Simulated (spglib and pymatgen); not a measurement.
This cell was written in a non-standard basis with a shifted origin.

```
Pr2CBr
1.0
  -11.67409     6.66426    -7.62854
   12.29336    -8.35799     4.23187
  -13.37853     4.71072    -4.78809
Br C Pr
2 2 4
Cartesian
 -4.68778   2.15407  -2.64100
-10.60260   4.59610  -7.11414
 -8.18759   1.55135  -5.15560
 -1.49833  -0.80401  -2.76156
-13.48296   5.25095  -5.78874
 -9.27113   3.76792  -4.28135
-19.39778   7.69298 -10.26188
-15.18595   6.20995  -8.75450
```

Task: Find the space group, the conventional cell and the occupied Wyckoff positions.

Result: Hexagonal, point group 6/mmm, Pearson symbol hP8; the primitive cell holds 8 atoms. Sites, in one of the equivalent choices of origin:

Space group P6₃/mmc (No. 194); a = b = 3.8457 Å, c = 14.9700 Å, α = β = 90.00°, γ = 120.00°

| atom | site | symmetry | x | y | z |
|---|---|---|---|---|---|
| Pr | 4f | 3m. | 0.3333 | 0.6667 | 0.0926 |
| C | 2a | -3m. | 0.0000 | 0.0000 | 0.0000 |
| Br | 2d | -6m2 | 0.6667 | 0.3333 | 0.2500 |

Coordinates from mp-568066 of the Materials Project (computed, not measured). Analysis: spglib and pymatgen, 0.01 Å.
